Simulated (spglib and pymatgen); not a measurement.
**Sr$_{2}$CrO$_{4}$ in I4/mmm**

Space group I4/mmm (No. 139); a = b = 3.7723 Å, c = 12.6324 Å, α = β = γ = 90.00°

```
atom  site  symmetry       x       y       z
----  ----  --------  ------  ------  ------
Sr      4e       4mm  0.0000  0.0000  0.3537
Cr      2a     4/mmm  0.0000  0.0000  0.0000
O       4e       4mm  0.0000  0.0000  0.1563
O       4c      mmm.  0.0000  0.5000  0.0000
```

### Question
Expand the sites to the full conventional cell.

### Answer
14 atoms, in fractional coordinates:

```
atom       x       y       z
----  ------  ------  ------
Sr    0.0000  0.0000  0.3537
Sr    0.0000  0.0000  0.6463
Sr    0.5000  0.5000  0.1463
Sr    0.5000  0.5000  0.8537
Cr    0.0000  0.0000  0.0000
Cr    0.5000  0.5000  0.5000
O     0.0000  0.0000  0.1563
O     0.0000  0.0000  0.8437
O     0.5000  0.5000  0.3437
O     0.5000  0.5000  0.6563
O     0.0000  0.5000  0.0000
O     0.0000  0.5000  0.5000
O     0.5000  0.0000  0.0000
O     0.5000  0.0000  0.5000
```

Coordinates from mp-18854 of the Materials Project (computed, not measured). Analysis: spglib and pymatgen, 0.01 Å.
